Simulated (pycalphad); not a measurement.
# Freezing of Ti-Mn alloys with rising Mn

Source of the numbers: pycalphad with the COST 507 light-alloy database (1999); pressure 1 atm. The data set is of 1999 and partly superseded. Amounts are mole fractions of atoms.

Scheil-Gulliver runs (no diffusion in the solid, steps of 4 K) beside full equilibrium.

```
alloy              liquidus (K)  Scheil, half solid (K)  Scheil, 80 % solid (K)  Scheil, invariant end (K)  liquid left at that end  equilibrium solidus (K)
-----------------  ------------  ----------------------  ----------------------  -------------------------  -----------------------  -----------------------
Ti-9.411Mn (wt.%)             …                       …                       …                       1456                        …                        …
Ti-14.03Mn (wt.%)          1779                    1709                    1587                       1456                     0.06                     1642
Ti-18.6Mn (wt.%)           1724                    1636                    1513                       1456                     0.11                     1579
```

Problem. Some entries are withheld; supply them.

Solution. 
- Ti-9.411Mn (wt.%), liquidus (K): 1834
- Ti-9.411Mn (wt.%), Scheil, half solid (K): 1785
- Ti-9.411Mn (wt.%), Scheil, 80 % solid (K): 1690
- Ti-9.411Mn (wt.%), liquid left at that end: 0.03
- Ti-9.411Mn (wt.%), equilibrium solidus (K): 1723
